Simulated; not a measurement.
# pyrazine-2,5-diyl with thiolate ends, between Au (111) faces with adatoms

Aim: how well does this molecule conduct, and through which levels?

Calculated with an electronic-structure code; DFT PBE, plane waves, PAW; relaxation of a junction, electrodes held but for their tips, in the first sound run; inputs show where later runs differ.

## 1. Set-up

The cell holds 57 atoms: 47 Au, 2 S, 4 C, 2 N and 2 H. Cell: a = 8.825 Å, b = 8.825 Å, c = 22.121 Å, α = 90.0°, β = 90.0°, γ = 60.0°. Electrodes: Au (111) 3x3 face with an adatom; the apex atoms were set 8.047 Å apart; the free molecule is Sc1cnc(S)cn1. Regions: lower lead, 28 atoms (28 Au); bridge, 10 atoms (2 S, 4 C, 2 N and 2 H); upper lead, 19 atoms (19 Au). The structure is stacked along c, and the current runs across the ab planes.

## 2. Relaxation of the scattering region

The bridge and the electrodes' tips relax, while 45 atoms stay at the lead's spacing, so that the ends still repeat as a lead.

input.yaml reads:

```yaml
crystal:
  lattice:
    - [8.8246926292, 0.0, 0.0]
    - [4.4123463146, 7.6424079975, 0.0]
    - [0.0, 0.0, 22.1210490002]
  atoms:
    - { symbol: Au, position: [0.833333333, 0.833333333, 0.0] }
    - { symbol: Au, position: [0.833333333, 0.166666667, 0.0] }
    - { symbol: Au, position: [0.833333333, 0.5, 0.0] }
    - { symbol: Au, position: [0.166666667, 0.833333333, 0.0] }
    - { symbol: Au, position: [0.166666667, 0.166666667, 0.0] }
    - { symbol: Au, position: [0.166666667, 0.5, 0.0] }
    - { symbol: Au, position: [0.5, 0.833333333, 0.0] }
    - { symbol: Au, position: [0.5, 0.166666667, 0.0] }
    - { symbol: Au, position: [0.5, 0.5, 0.0] }
    - { symbol: Au, position: [0.944444444, 0.944444444, 0.108574287] }
    - { symbol: Au, position: [0.944444444, 0.277777778, 0.108574287] }
    - { symbol: Au, position: [0.944444444, 0.611111111, 0.108574287] }
    - { symbol: Au, position: [0.277777778, 0.944444444, 0.108574287] }
    - { symbol: Au, position: [0.277777778, 0.277777778, 0.108574287] }
    - { symbol: Au, position: [0.277777778, 0.611111111, 0.108574287] }
    - { symbol: Au, position: [0.611111111, 0.944444444, 0.108574287] }
    - { symbol: Au, position: [0.611111111, 0.277777778, 0.108574287] }
    - { symbol: Au, position: [0.611111111, 0.611111111, 0.108574287] }
    - { symbol: Au, position: [0.055555556, 0.055555556, 0.217148574] }
    - { symbol: Au, position: [0.055555556, 0.388888889, 0.217148574] }
    - { symbol: Au, position: [0.055555556, 0.722222222, 0.217148574] }
    - { symbol: Au, position: [0.388888889, 0.055555556, 0.217148574] }
    - { symbol: Au, position: [0.388888889, 0.388888889, 0.217148574] }
    - { symbol: Au, position: [0.388888889, 0.722222222, 0.217148574] }
    - { symbol: Au, position: [0.722222222, 0.055555556, 0.217148574] }
    - { symbol: Au, position: [0.722222222, 0.388888889, 0.217148574] }
    - { symbol: Au, position: [0.722222222, 0.722222222, 0.217148574] }
    - { symbol: Au, position: [0.5, 0.5, 0.318122661] }
    - { symbol: S, position: [0.29632731, 0.500008815, 0.384842592] }
    - { symbol: C, position: [0.411893038, 0.500008791, 0.450083866] }
    - { symbol: C, position: [0.350596254, 0.500006626, 0.50797953] }
    - { symbol: "N", position: [0.436581003, 0.500005082, 0.558954548] }
    - { symbol: C, position: [0.588098983, 0.500004691, 0.549915788] }
    - { symbol: C, position: [0.649395316, 0.50000772, 0.492020143] }
    - { symbol: "N", position: [0.563411, 0.500009104, 0.441045054] }
    - { symbol: S, position: [0.703665421, 0.500003991, 0.615156987] }
    - { symbol: H, position: [0.229031017, 0.500006568, 0.5153505] }
    - { symbol: H, position: [0.770959775, 0.500009983, 0.484649141] }
    - { symbol: Au, position: [0.5, 0.5, 0.681877339] }
    - { symbol: Au, position: [0.277777778, 0.277777778, 0.782851426] }
    - { symbol: Au, position: [0.277777778, 0.611111111, 0.782851426] }
    - { symbol: Au, position: [0.277777778, 0.944444444, 0.782851426] }
    - { symbol: Au, position: [0.611111111, 0.277777778, 0.782851426] }
    - { symbol: Au, position: [0.611111111, 0.611111111, 0.782851426] }
    - { symbol: Au, position: [0.611111111, 0.944444444, 0.782851426] }
    - { symbol: Au, position: [0.944444444, 0.277777778, 0.782851426] }
    - { symbol: Au, position: [0.944444444, 0.611111111, 0.782851426] }
    - { symbol: Au, position: [0.944444444, 0.944444444, 0.782851426] }
    - { symbol: Au, position: [0.388888889, 0.388888889, 0.891425713] }
    - { symbol: Au, position: [0.388888889, 0.722222222, 0.891425713] }
    - { symbol: Au, position: [0.388888889, 0.055555556, 0.891425713] }
    - { symbol: Au, position: [0.722222222, 0.388888889, 0.891425713] }
    - { symbol: Au, position: [0.722222222, 0.722222222, 0.891425713] }
    - { symbol: Au, position: [0.722222222, 0.055555556, 0.891425713] }
    - { symbol: Au, position: [0.055555556, 0.388888889, 0.891425713] }
    - { symbol: Au, position: [0.055555556, 0.722222222, 0.891425713] }
    - { symbol: Au, position: [0.055555556, 0.055555556, 0.891425713] }
kpoints:
  mp_grid: { grid: [2, 2, 1] }
scf:
  occupations: { method: fermi_dirac, width: 0.1 }
hamiltonian:
  xc: pbe
relax:
  constraints:
    - { sites: [0, 1, 2, 3, 4, 5, 6, 7, 8, 9, 10, 11, 12, 13, 14, 15, 16, 17, 18, 19, 20, 21, 22, 23, 24, 25, 26, 39, 40, 41, 42, 43, 44, 45, 46, 47, 48, 49, 50, 51, 52, 53, 54, 55, 56] }
  f_tol: 0.05
  max_steps: 35
```

Run with:

```bash
$ dft run input.yaml --threads 4 --pin off --max-ram 16384MiB --backend cpu --events-out ev --progress --plain --runs-dir out
```

Numbers of over 12 decimals in the logs are rounded to 6 here.

Log:

```text
Warning: the atoms were moved onto the symmetric positions of the space group found under crystal.symmetry.tolerance 1.0e-5 (fractional; no operation is sought that the atoms, as they stand in a round, miss by more than twice it, and no atom is moved by as much as it), and the run uses the moved positions. Before a round's move an operation carried an atom to 1.08e-4 Å from where it should land, the largest such dist [...]
Engine: dft, aarch64-unknown-linux-gnu
Pseudopotentials: kind: paw
Pseudopotential: Au, paw, valence charge 19, recommended cutoff 420 eV (normal), Au.paw
Pseudopotential: S, paw, valence charge 6, recommended cutoff 420 eV (normal), S.paw
Pseudopotential: C, paw, valence charge 4, recommended cutoff 420 eV (normal), C.paw
Pseudopotential: N, paw, valence charge 5, recommended cutoff 420 eV (normal), N.paw
Pseudopotential: H, paw, valence charge 1, recommended cutoff 420 eV (normal), H.paw
Functional definition: PBE
  parameter kappa = 0.804
  parameter beta = 0.066725
  exchange = pbe_x(kappa = kappa, mu = beta*pi^2/3)
  correlation = pbe_c(beta = beta)
Crystal: 57 atoms, lattice volume = 1491.886 Å³
Basis set: ecut = 420 eV, 29131 PW (Γ), exchange–correlation on 120×120×300 points (8 copies of the dense FFT grid, shifted against one another)
Bands: 560, of which v1, the nominal top of the filled ones, is band 467 counted from 1 (466 counted from 0)
Symmetry: 2 space group operations
Space group: P-1 (ITA 2), of the structure as read, at distance tolerance 1.1e-4 Å
k-points: 4
Non-local potential: Au, projectors of the file, l = 0: 3, l = 1: 2, l = 2: 2, l = 3: 1
Non-local potential: S, projectors of the file, l = 0: 2, l = 1: 2, l = 2: 2
Non-local potential: C, projectors of the file, l = 0: 2, l = 1: 2, l = 2: 1
Non-local potential: N, projectors of the file, l = 0: 2, l = 1: 2, l = 2: 1
Non-local potential: H, projectors of the file, l = 0: 2, l = 1: 1
PAW form: soft (Blöchl's): semilocal exchange-correlation on the pseudo side does not see the compensation charge
PAW one-centre angular grid: Au, 590 points (default); XC on 64 Gauss nodes
PAW one-centre angular grid: S, 110 points (default); XC on 64 Gauss nodes
PAW one-centre angular grid: C, 110 points (default); XC on 64 Gauss nodes
PAW one-centre angular grid: N, 110 points (default); XC on 64 Gauss nodes
PAW one-centre angular grid: H, 110 points (default); XC on 64 Gauss nodes
Initial density: superposition of atomic densities (neutral atoms: chi_scale 0, normalization atom), corrected by the library's trained network
Initial wavefunctions: pseudopotential atomic-orbital guess
Functional: x = pbe(κ = 0.804, μ = 0.219515), c = pbe(β = 0.066725)
SCF iter   1: F=—  HF=-621616.688484 eV  |F-HF|=—  |Δ(HF+E_count)|=         —  Δρ=4.71e-3  dr2=5.01e0  ethr=1.77e-3  ⟨swp⟩=6.0  Hψ=8647  notcnv=0  defer=45
preconditioner: auto → LDOS  [metal: Δε(μ)=0.046 eV  Ē_g=8.981 eV  σ=0.100 eV  W_gap=0.11  n_scr=412 (ndim 8)  ℏωp=22.7 eV  f_vac=0.334  D(μ)=34.12/eV (n_scr^D=212)  β→1.0]
SCF iter   2: F=—  HF=-621616.487921 eV  |F-HF|=—  |Δ(HF+E_count)|=   2.01e-1  Δρ=3.30e-3  dr2=5.04e-1  ethr=5.37e-4  ⟨swp⟩=2.0  Hψ=2624  notcnv=0  defer=244
SCF iter   3: F=—  HF=-621616.447652 eV  |F-HF|=—  |Δ(HF+E_count)|=   4.03e-2  Δρ=9.56e-4  dr2=1.29e-1  ethr=5.40e-5  ⟨swp⟩=2.0  Hψ=3322  notcnv=0  defer=242
SCF iter   4: F=—  HF=-621616.441554 eV  |F-HF|=—  |Δ(HF+E_count)|=   6.10e-3  Δρ=3.84e-4  dr2=1.27e-2  ethr=1.39e-5  ⟨swp⟩=2.0  Hψ=3372  notcnv=0  defer=239
SCF iter   5: F=—  HF=-621616.442337 eV  |F-HF|=—  |Δ(HF+E_count)|=   7.83e-4  Δρ=1.95e-4  dr2=2.94e-3  ethr=1.36e-6  ⟨swp⟩=2.0  Hψ=3236  notcnv=0  defer=239
SCF iter   6: F=—  HF=-621616.442093 eV  |F-HF|=—  |Δ(HF+E_count)|=   2.43e-4  Δρ=8.03e-5  dr2=2.42e-4  ethr=3.15e-7  ⟨swp⟩=2.0  Hψ=3083  notcnv=0  defer=239
SCF iter   7: F=—  HF=-621616.442054 eV  |F-HF|=—  |Δ(HF+E_count)|=   3.94e-5  Δρ=2.33e-5  dr2=7.04e-5  ethr=2.59e-8  ⟨swp⟩=2.0  Hψ=3125  notcnv=0  defer=239
SCF iter   8: F=-621616.442047 eV  HF=-621616.442050 eV  |F-HF|=2.99e-6  |Δ(HF+E_count)|=   4.21e-6  Δρ=8.29e-6  dr2=3.43e-6  ethr=6.70e-9  ⟨swp⟩=3.0  Hψ=5191  notcnv=0
SCF 1 converged in 8 iterations: F = -621616.442047 eV  dr2 = 3.43e-6
  greatest PAW one-centre occupation: 1.000 electrons in one spin orbital (limit 2), on the Au atom at site 40 (counted from 0), in its partial waves of l = 0
relax step   1: F+E_penalty+E_count = -621616.44204667 eV  Δ(F+E_penalty+E_count) = +0.000e0 eV  max|allowed force component| = 1.646e0 eV/Å  Δτ_max = 0.0000 Å  (8 SCF iters, dr2 threshold 6.25e-5 eV, accepted)
Initial density: handed on by an earlier stage of this run
Initial wavefunctions: those handed on with the density
iter 1 solved again at ethr=2.50e-5 eV; its pass at ethr=3.10e-3 eV (dr2=2.34e-1 eV) is discarded
SCF iter   1: F=—  HF=-621616.592848 eV  |F-HF|=—  |Δ(HF+E_count)|=         —  Δρ=4.18e-3  dr2=2.11e-1  ethr=2.50e-5  ⟨swp⟩=2.0  Hψ=9468  notcnv=0  defer=172
preconditioner: auto → LDOS  [metal: Δε(μ)=0.128 eV  Ē_g=9.055 eV  σ=0.100 eV  W_gap=0.29  n_scr=412 (ndim 8)  ℏωp=22.7 eV  f_vac=0.336  D(μ)=31.41/eV (n_scr^D=186)  β→1.0]
SCF iter   2: F=—  HF=-621616.579325 eV  |F-HF|=—  |Δ(HF+E_count)|=   1.35e-2  Δρ=2.29e-3  dr2=1.23e-1  ethr=2.27e-5  ⟨swp⟩=3.0  Hψ=4819  notcnv=0  defer=172
SCF iter   3: F=—  HF=-621616.545467 eV  |F-HF|=—  |Δ(HF+E_count)|=   3.39e-2  Δρ=5.44e-4  dr2=7.54e-3  ethr=1.32e-5  ⟨swp⟩=2.8  Hψ=3726  notcnv=0  defer=172
SCF iter   4: F=—  HF=-621616.545532 eV  |F-HF|=—  |Δ(HF+E_count)|=   6.50e-5  Δρ=1.51e-4  dr2=6.15e-4  ethr=8.08e-7  ⟨swp⟩=2.8  Hψ=3455  notcnv=0  defer=196
SCF iter   5: F=—  HF=-621616.545431 eV  |F-HF|=—  |Δ(HF+E_count)|=   1.01e-4  Δρ=4.42e-5  dr2=7.48e-5  ethr=6.59e-8  ⟨swp⟩=2.5  Hψ=3440  notcnv=0  defer=196
SCF iter   6: F=-621616.545422 eV  HF=-621616.545427 eV  |F-HF|=4.59e-6  |Δ(HF+E_count)|=   4.82e-6  Δρ=1.67e-5  dr2=6.44e-6  ethr=8.01e-9  ⟨swp⟩=4.0  Hψ=6313  notcnv=0
SCF 2 converged in 6 iterations: F = -621616.545422 eV  dr2 = 6.44e-6
relax step   2: F+E_penalty+E_count = -621616.54542200 eV  Δ(F+E_penalty+E_count) = -1.034e-1 eV  max|allowed force component| = 9.369e-1 eV/Å  Δτ_max = 0.1814 Å  (6 SCF iters, dr2 threshold 1.00e-4 eV, accepted)
SCF iter   1: F=—  HF=-621616.615555 eV  |F-HF|=—  |Δ(HF+E_count)|=         —  Δρ=1.60e-3  dr2=3.12e-2  ethr=2.71e-5  ⟨swp⟩=6.0  Hψ=6679  notcnv=0  defer=111
preconditioner: auto → LDOS  [metal: Δε(μ)=0.125 eV  Ē_g=9.059 eV  σ=0.100 eV  W_gap=0.29  n_scr=412 (ndim 8)  ℏωp=22.7 eV  f_vac=0.335  D(μ)=31.96/eV (n_scr^D=186)  β→1.0]
[...]
SCF converged after 6 iterations
Free energy (F): -621616.622165 eV
Harris-Foulkes:  -621616.622165 eV  (|F-HF|=6.31e-8)
Internal energy: -621615.598561 eV  (E = F + TS)
E sigma→0 (E₀):  -621616.110363 eV
Entropy (-TS):   -1.023604 eV (-17.958 meV/atom)
Fermi energy:    9.355173 eV
--- Per-component energies (eV) ---
  E_band       = -19421.402144
  E_kinetic    = 29243.559087
  E_local      = -728747.334167  (includes V_loc(G=0)·N_el)
  E_nonlocal   = 3760.077225
  E_hartree    = 353437.657146
  E_xc         = -11203.408423
  E_vxc        = -13471.639449  (∫ρ·V_xc dr)
  E_paw        = -458074.698508  (= ΣΔE_a)
  E_vpaw       = -17081.440786  (= ΣTr[D̂ρ^β])
  E_aug_tail   = 0.063075  (compensation charges beyond the density's cutoff)
  E_ewald      = 189968.486004
  E_smearing   = -1.023604  (= −TS)
  E_closure    = -0.000000  (closes the sum)
  Σ components = -621616.622165   (vs F -621616.622165, Δ=0.00e0)
--- Forces (eV/Å), atoms counted from 1 ---
  atom   1  Au    -0.02442167     0.00294029    -0.02043677
  atom   2  Au    -0.00985936     0.00344013    -0.00117897
  atom   3  Au     0.01620107     0.00092649     0.00498221
  atom   4  Au     0.00985936    -0.00344013     0.00117897
  atom   5  Au     0.02442167    -0.00294029     0.02043677
  atom   6  Au    -0.01620107    -0.00092649    -0.00498221
  atom   7  Au     0.00997994     0.02785548     0.00580022
  atom   8  Au    -0.00997994    -0.02785548    -0.00580022
  atom   9  Au     0.00000000     0.00000000     0.00000000
  atom  10  Au    -0.00670160     0.00690619    -0.23955391
  atom  11  Au    -0.06724697     0.03173088    -0.17174945
  atom  12  Au    -0.01290602     0.00745531    -0.21853611
  atom  13  Au    -0.01491678    -0.07323332    -0.15993316
  atom  14  Au     0.07409600     0.05306755    -0.13061991
  atom  15  Au     0.01475118    -0.00405640    -0.29237762
  atom  16  Au     0.02284856    -0.01663087    -0.19883577
  atom  17  Au     0.01082254     0.00555727    -0.31300388
  atom  18  Au    -0.00426080    -0.00902389    -0.33840990
  atom  19  Au     0.00427395    -0.01731778     0.07791727
  atom  20  Au     0.00538017    -0.00424487     0.07730677
  atom  21  Au    -0.12740070     0.08657854     0.07928197
  atom  22  Au    -0.00827521    -0.00344407     0.09989431
  atom  23  Au    -0.49066672    -0.31099647    -0.23315356
  atom  24  Au     0.11523582     0.32123180     0.13114517
  atom  25  Au     0.00460612    -0.11143906     0.13043227
  atom  26  Au     0.27269883    -0.03067072     0.35659955
  atom  27  Au     0.05311392     0.03153728     0.14959953
  atom  28  Au     0.00442384    -0.00125513    -0.01168324
  atom  29  S     -0.00255701     0.00165917    -0.00727134
  atom  30  C     -0.02038454     0.01111191     0.00117624
  atom  31  C      0.01806911    -0.00447496     0.01502340
  atom  32  N      0.00015779     0.00685973    -0.01429011
  atom  33  C      0.02038454    -0.01111191    -0.00117624
  atom  34  C     -0.01806911     0.00447496    -0.01502340
  atom  35  N     -0.00015779    -0.00685973     0.01429011
  atom  36  S      0.00255701    -0.00165917     0.00727134
  atom  37  H      0.00127762     0.00017460    -0.00900353
  atom  38  H     -0.00127762    -0.00017460     0.00900353
  atom  39  Au    -0.00442384     0.00125513     0.01168324
  atom  40  Au    -0.05311392    -0.03153728    -0.14959953
[...]
atom  46  Au     0.12740070    -0.08657854    -0.07928197
  atom  47  Au    -0.00538017     0.00424487    -0.07730677
  atom  48  Au    -0.00427395     0.01731778    -0.07791727
  atom  49  Au     0.00426080     0.00902389     0.33840990
  atom  50  Au    -0.01082254    -0.00555727     0.31300388
  atom  51  Au    -0.02284856     0.01663087     0.19883577
  atom  52  Au    -0.01475118     0.00405640     0.29237762
  atom  53  Au    -0.07409600    -0.05306755     0.13061991
  atom  54  Au     0.01491678     0.07323332     0.15993316
  atom  55  Au     0.01290602    -0.00745531     0.21853611
  atom  56  Au     0.06724697    -0.03173088     0.17174945
  atom  57  Au     0.00670160    -0.00690619     0.23955391
  max |Σ_I F_I| component: 2.22e-16 eV/Å
--- Relaxed structure (5 steps of the walk, 5 accepted, 0 SCFs on fresh bases) ---
  F+E_penalty+E_count = -621616.62216517 eV   max|allowed force component| = 2.038e-2 eV/Å
  atoms:
    - { symbol: Au, position: [0.833333, 0.833333, -2.7390372066464308e-17] }
    - { symbol: Au, position: [0.833333333, 0.166667, -2.7390372066464308e-17] }
    - { symbol: Au, position: [0.833333, 0.5, -2.7390372066464308e-17] }
    - { symbol: Au, position: [0.166666667, 0.833333, -2.7390372066464308e-17] }
    - { symbol: Au, position: [0.166667, 0.166667, -2.7390372066464308e-17] }
    - { symbol: Au, position: [0.166666667, 0.5, -2.7390372066464308e-17] }
    - { symbol: Au, position: [0.5, 0.833333, -2.7390372066464308e-17] }
    - { symbol: Au, position: [0.5, 0.166667, -2.7390372066464308e-17] }
    - { symbol: Au, position: [0.500000, 0.5, -2.7390372066464308e-17] }
    - { symbol: Au, position: [0.944444, 0.944444, 0.108574] }
    - { symbol: Au, position: [0.944444444, 0.277778, 0.108574] }
    - { symbol: Au, position: [0.944444, 0.611111, 0.108574] }
    - { symbol: Au, position: [0.277778, 0.944444, 0.108574] }
    - { symbol: Au, position: [0.277778, 0.277778, 0.108574] }
    - { symbol: Au, position: [0.277777778, 0.611111, 0.108574] }
    - { symbol: Au, position: [0.611111, 0.944444, 0.108574] }
    - { symbol: Au, position: [0.611111, 0.277778, 0.108574] }
    - { symbol: Au, position: [0.611111111, 0.611111, 0.108574] }
    - { symbol: Au, position: [0.055556, 0.055555556, 0.217149] }
    - { symbol: Au, position: [0.055556, 0.388889, 0.217149] }
    - { symbol: Au, position: [0.055556, 0.722222, 0.217149] }
    - { symbol: Au, position: [0.388889, 0.055555556, 0.217149] }
    - { symbol: Au, position: [0.388888889, 0.388889, 0.217149] }
    - { symbol: Au, position: [0.388889, 0.722222, 0.217149] }
    - { symbol: Au, position: [0.722222, 0.055555556, 0.217149] }
    - { symbol: Au, position: [0.722222, 0.388889, 0.217149] }
    - { symbol: Au, position: [0.722222, 0.722222, 0.217149] }
    - { symbol: Au, position: [0.497389, 0.490609, 0.314576] }
    - { symbol: S, position: [0.299184, 0.496145, 0.386546] }
    - { symbol: C, position: [0.412524, 0.498863, 0.449986] }
    - { symbol: C, position: [0.348914, 0.500841, 0.508820] }
    - { symbol: N, position: [0.434909, 0.501739, 0.557871] }
    - { symbol: C, position: [0.587476, 0.501137, 0.550014] }
    - { symbol: C, position: [0.651086, 0.499159, 0.491180] }
    - { symbol: N, position: [0.565091, 0.498261, 0.442129] }
    - { symbol: S, position: [0.700816, 0.503855, 0.613454] }
    - { symbol: H, position: [0.226042, 0.501441, 0.515593] }
    - { symbol: H, position: [0.773958, 0.498559, 0.484407] }
    - { symbol: Au, position: [0.502611, 0.509391, 0.685424] }
    - { symbol: Au, position: [0.277778, 0.277778, 0.782851] }
    - { symbol: Au, position: [0.277777778, 0.611111, 0.782851] }
    - { symbol: Au, position: [0.277778, 0.944444, 0.782851] }
    - { symbol: Au, position: [0.611111, 0.277778, 0.782851] }
    - { symbol: Au, position: [0.611111111, 0.611111, 0.782851] }
    - { symbol: Au, position: [0.611111, 0.944444, 0.782851] }
    - { symbol: Au, position: [0.944444444, 0.277778, 0.782851] }
    - { symbol: Au, position: [0.944444, 0.611111, 0.782851] }
    - { symbol: Au, position: [0.944444, 0.944444, 0.782851] }
    - { symbol: Au, position: [0.388888889, 0.388889, 0.891426] }
    - { symbol: Au, position: [0.388889, 0.722222, 0.891426] }
    - { symbol: Au, position: [0.388889, 0.055555556, 0.891426] }
    - { symbol: Au, position: [0.722222, 0.388889, 0.891426] }
    - { symbol: Au, position: [0.722222, 0.722222, 0.891426] }
    - { symbol: Au, position: [0.722222, 0.055555556, 0.891426] }
    - { symbol: Au, position: [0.055556, 0.388889, 0.891426] }
    - { symbol: Au, position: [0.055556, 0.722222, 0.891426] }
    - { symbol: Au, position: [0.055556, 0.055555556, 0.891426] }
```

The job ended after 5.6 min (4 threads of Arm Neoverse V1, shared host; peak memory 11 GiB; 22 min of CPU time).

This run has no spin polarisation although its electron count is odd.

Step by step:

```tsv
step	energy less that of the first step (eV)	largest force component (eV/Å)
1	0.0000	1.6462
2	-0.1034	0.9369
3	-0.1688	0.5785
4	-0.1790	0.1615
5	-0.1801	0.0204
```

Forces are held to the 2 operations that the run works with; a distortion that breaks them can't arise in this run.

The atoms that moved most (Å):

```tsv
atom	dx	dy	dz	length
Au39	0.064	0.072	0.078	0.124
Au28	-0.064	-0.072	-0.078	0.124
S29	0.008	-0.030	0.038	0.049
S36	-0.008	0.029	-0.038	0.048
N35	0.007	-0.013	0.024	0.028
N32	-0.007	0.013	-0.024	0.028
H38	0.020	-0.011	-0.005	0.024
H37	-0.020	0.011	0.005	0.023
```

This step gave:

| Quantity | Value |
| --- | --- |
| energy at zero smearing | -621616.1104 eV |

The largest force component on a free atom ends at 0.020 eV/Å, under the limit of 0.05. The apex atoms end 8.21 Å apart, and their nearest bridge atoms lie at 2.35 Å (Au–S) and 2.35 Å (Au–S).

(Part 1 of 3 ends here.)

[Logs are printed without paths, hosts, clocks, repeated set-up lines and the standing remarks that a program may print on its own settings, such as how far it seeks lower states.]

[Hosts, paths, dates, database ids (printed as entryN), source tags and the programs' standing remarks are cut or masked in the printed files.]
